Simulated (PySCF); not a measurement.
Gas-phase reaction: 2 GeH3 + 3 F2 → 2 GeH2F2 + 2 HF

Method: PySCF energies (xtb for GFN2) plus ideal-gas RRHO corrections (1 bar). † marks an energy on the PBE0/def2-TZVP geometry and frequencies; other levels use their own. CCSD(T) freezes the core. Open shells (unrestricted): GeH3 (multiplicity 2); the rest are closed-shell singlets. GFN2 has no spin-polarisation term. Ge: all electrons, no relativistic terms. GeH3, GeH2F2: computed as isolated molecules; such fragments, hydroxides, amides, oligomers or adducts are transient or little studied in the gas. CCSD(T) isn't extrapolated to the basis-set limit; its ΔH°(298 K) is -2013.1 kJ in def2-SVP and -2099.7 kJ in def2-TZVPP. The harmonic model lacks anharmonicity and excited electronic states, which grow with temperature; levels with a mode under 35 cm⁻¹ are left out.

ΔH° and ΔS° at 298 K: CCSD(T)/def2-TZVPP† -2100 kJ, -163 J/K; GFN2-xTB -1803 kJ, -151 J/K; HF/def2-TZVP† -2168 kJ, -163 J/K; PBE0/def2-SVP† -1995 kJ, -163 J/K; ωB97X-V/def2-TZVP† -2082 kJ, -163 J/K.

Question: With the heat capacities included, give log10 K (1 bar) at 500, 1000, 1400, 1600, 2000 K from CCSD(T)/def2-TZVPP†, GFN2-xTB, HF/def2-TZVP†, PBE0/def2-SVP†, ωB97X-V/def2-TZVP†.

Answer: 
| T (K) | CCSD(T)/def2-TZVPP† | GFN2-xTB | HF/def2-TZVP† | PBE0/def2-SVP† | ωB97X-V/def2-TZVP† |
|---|---|---|---|---|---|
| 500 | 210.9 | 180.6 | 218.0 | 199.9 | 209.0 |
| 1000 | 101.4 | 86.7 | 105.0 | 95.9 | 100.5 |
| 1400 | 70.2 | 59.8 | 72.7 | 66.3 | 69.5 |
| 1600 | 60.4 | 51.5 | 62.7 | 57.0 | 59.9 |
| 2000 | 46.8 | 39.8 | 48.6 | 44.1 | 46.3 |
